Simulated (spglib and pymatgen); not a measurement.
Data:

```
CELL_PARAMETERS angstrom
      5.00149     0.00000     0.00000
      0.00000     5.00149     0.00000
      0.00000     0.00000     6.96696
ATOMIC_POSITIONS crystal
  Er 0.00000 0.00000 0.00000
  Er 0.50000 0.50000 0.50000
  Co 0.25361 0.50000 0.86193
  Co 0.00000 0.75361 0.36193
  Co 0.74639 0.50000 0.86193
  Co 0.00000 0.24639 0.36193
  Co 0.75361 0.00000 0.63807
  Co 0.50000 0.74639 0.13807
  Co 0.24639 0.00000 0.63807
  Co 0.50000 0.25361 0.13807
  B  0.82522 0.50000 0.15711
  B  0.00000 0.32522 0.65711
  B  0.17478 0.50000 0.15711
  B  0.00000 0.67478 0.65711
  B  0.32522 0.00000 0.34289
  B  0.50000 0.17478 0.84289
  B  0.67478 0.00000 0.34289
  B  0.50000 0.82522 0.84289
```

Task: Reduce this cell to its standard setting and name the space group.

Result: Tetragonal, point group 4/mmm, Pearson symbol tP18; the primitive cell holds 18 atoms. Sites, in one of the equivalent choices of origin:

Space group P4₂/nmc, origin choice 1 (No. 137); a = 5.0015 Å, b = 5.0015 Å, c = 6.9670 Å, α = 90.00°, β = 90.00°, γ = 90.00°

```csv
atom,site,symmetry,x,y,z
Er,2a,-4m2,0.0000,0.0000,0.0000
Co,8g,.m.,0.0000,0.2464,0.3619
B,8g,.m.,0.3252,0.0000,0.3429
```

Structure: Materials Project mp-1189246, relaxed with DFT. (spglib and pymatgen; tolerance 0.01 Å.)
